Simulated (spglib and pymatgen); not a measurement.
Space group I4/mmm (No. 139); a = b = 4.1178 Å, c = 10.1594 Å, α = β = γ = 90.00°

```
atom  site  symmetry       x       y       z
----  ----  --------  ------  ------  ------
Ca      2a     4/mmm  0.0000  0.0000  0.0000
Cu      4d      -4m2  0.0000  0.5000  0.2500
Ge      4e       4mm  0.0000  0.0000  0.3774
```

The cell is strained by -2 % along [110]; perpendicular directions and fractional coordinates are kept.

Which space group has the crystal after this change?

Orthorhombic, point group mmm (order 8, from 16), Pearson symbol oF20. (No energy is implied.) Sites in one of the equivalent settings:

Space group Fmmm (No. 69); a = 5.7070 Å, b = 5.8235 Å, c = 10.1594 Å, α = 90.00°, β = 90.00°, γ = 90.00°

| atom | site | symmetry | x | y | z |
|---|---|---|---|---|---|
| Ca | 4a | mmm | 0.0000 | 0.0000 | 0.0000 |
| Cu | 8f | 222 | 0.2500 | 0.2500 | 0.2500 |
| Ge | 8i | mm2 | 0.0000 | 0.0000 | 0.3774 |

Coordinates from mp-4441 of the Materials Project (computed, not measured). Worked out with spglib and pymatgen to 0.01 Å.
